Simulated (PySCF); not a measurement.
Mg(Et)(GeH3), SMILES C[CH2][Mg][GeH3], PBE0/def2-SVP optimised geometry.

```
12

Mg    -1.63    -2.11    -1.95
C     -2.47    -3.22    -3.53
C     -3.99    -3.44    -3.50
H     -1.96    -4.20    -3.57
H     -2.19    -2.73    -4.48
H     -4.55    -2.49    -3.51
H     -4.31    -3.98    -2.59
H     -4.36    -4.03    -4.36
Ge    -0.58    -0.75     0.00
H      0.97    -0.75     0.00
H     -0.97     0.75     0.00
H     -0.97    -1.26     1.41
```

Density from PBE0/def2-TZVP (PySCF) at that geometry.

Minimum of the electron density along straight lines between bonded atoms, close to the bond critical point (lines longer than 1.1 times the sum of covalent radii, or with two minima, are not listed):

| bond | length / Å | ρ at the minimum / e bohr⁻³ | ∇²ρ there / e bohr⁻⁵ | position (fraction from the first atom) |
|---|---|---|---|---|
| Mg1–C2 | 2.112 | 0.056 | 0.24 | 0.41 |
| C2–C3 | 1.531 | 0.237 | -0.56 | 0.49 |
| C2–H4 | 1.107 | 0.262 | -0.83 | 0.63 |
| C2–H5 | 1.107 | 0.262 | -0.83 | 0.63 |
| C3–H6 | 1.103 | 0.270 | -0.90 | 0.64 |
| C3–H7 | 1.103 | 0.270 | -0.90 | 0.64 |
| C3–H8 | 1.105 | 0.269 | -0.89 | 0.64 |
| Mg1–Ge9 | 2.599 | 0.039 | 0.08 | 0.37 |
| Ge9–H10 | 1.551 | 0.127 | 0.07 | 0.59 |
| Ge9–H11 | 1.551 | 0.127 | 0.07 | 0.59 |
| Ge9–H12 | 1.551 | 0.127 | 0.07 | 0.59 |
